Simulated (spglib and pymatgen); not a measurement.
# TaNiTe$_{5}$ in Cmcm

Space group Cmcm (No. 63); a = 3.707 Å, b = 13.896 Å, c = 15.126 Å, α = β = γ = 90.00°

```json
[
 {"atom": "Ta", "site": "4c", "symmetry": "m2m", "x": "0.0000", "y": "0.5089", "z": "0.2500"},
 {"atom": "Ni", "site": "4a", "symmetry": "2/m..", "x": "0.0000", "y": "0.0000", "z": "0.0000"},
 {"atom": "Te", "site": "8f", "symmetry": "m..", "x": "0.0000", "y": "0.6000", "z": "0.0747"},
 {"atom": "Te", "site": "8f", "symmetry": "m..", "x": "0.0000", "y": "0.0978", "z": "0.6445"},
 {"atom": "Te", "site": "4c", "symmetry": "m2m", "x": "0.0000", "y": "0.1631", "z": "0.2500"}
]
```

All Ta atoms are moved by 0.15 Å along [100], the rest is kept.

Q: What space group results, and how do the sites split?

A: Orthorhombic, point group mm2 (order 4, from 8), Pearson symbol oS28. Sites in one of the equivalent settings:

Space group Ama2 (No. 40); a = 15.126 Å, b = 13.896 Å, c = 3.707 Å, α = β = γ = 90.00°

| atom | site | symmetry | x | y | z |
|---|---|---|---|---|---|
| Ta | 4b | m.. | 0.2500 | 0.4911 | 0.0405 |
| Ni | 4a | ..2 | 0.0000 | 0.0000 | 0.0000 |
| Te | 8c | 1 | 0.0747 | 0.4000 | 0.0000 |
| Te | 8c | 1 | 0.1445 | 0.0978 | 0.0000 |
| Te | 4b | m.. | 0.7500 | 0.1631 | 0.0000 |

Structure: Materials Project mp-8998, relaxed with DFT. Worked out with spglib and pymatgen to 0.01 Å.
